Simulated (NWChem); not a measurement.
C2H4BFO2; SMILES O=CB(O)CF

```xyz
10

O     -0.7514    -2.2625     0.0000
C      0.3140    -1.6848     0.0000
B      0.3918    -0.0832     0.0000
O      1.5971     0.5039     0.0000
C     -0.9095     0.8086     0.0000
F     -0.5377     2.1485     0.0000
H      1.2714    -2.2761     0.0000
H      1.4986     1.4692     0.0000
H     -1.5410     0.6064    -0.8837
H     -1.5410     0.6064     0.8837
```
Atoms are numbered in this order, from 1.

Computed with NWChem. Medium grid unless said otherwise, to which SCAN and Minnesota functionals are sensitive. All runs use the structure optimised with PBE0/def2-SVP. Hybrids' shares of exact exchange are those that their runs print; pure functionals count as 0. The functionals differ in more than this share.

| row | share of exact exchange | highest occupied level (eV) |
|---|---|---|
| PBE/def2-TZVP | 0.00 | -5.66 |
| BLYP/def2-TZVP | 0.00 | -5.62 |
| B3LYP/def2-TZVP | 0.20 | -7.08 |
| PW6B95/def2-TZVP | 0.28 | -7.46 |
| M06-2X/def2-TZVP | 0.54 | withheld |
| Hartree-Fock/def2-TZVP | 1.00 | -11.33 |

Problem. Fit a straight line of the last column on the one before it, predict the withheld value, and compare with the run.

Solution. 
1. Means of the 5 shown rows: x = 0.296, y = -7.430. Slope Σ(x − x̄)(y − ȳ)/Σ(x − x̄)² = -3.838/0.6803 = -5.642; intercept -5.760.
2. The shown rows scatter about the line by 0.131 (root mean square); the largest residual is -0.19, at B3LYP/def2-TZVP.
3. At x = 0.54 (M06-2X/def2-TZVP; inside the shown range) the line gives -8.81.
4. The run gives -8.88, -0.07 from the line, 0.5 times the scatter.
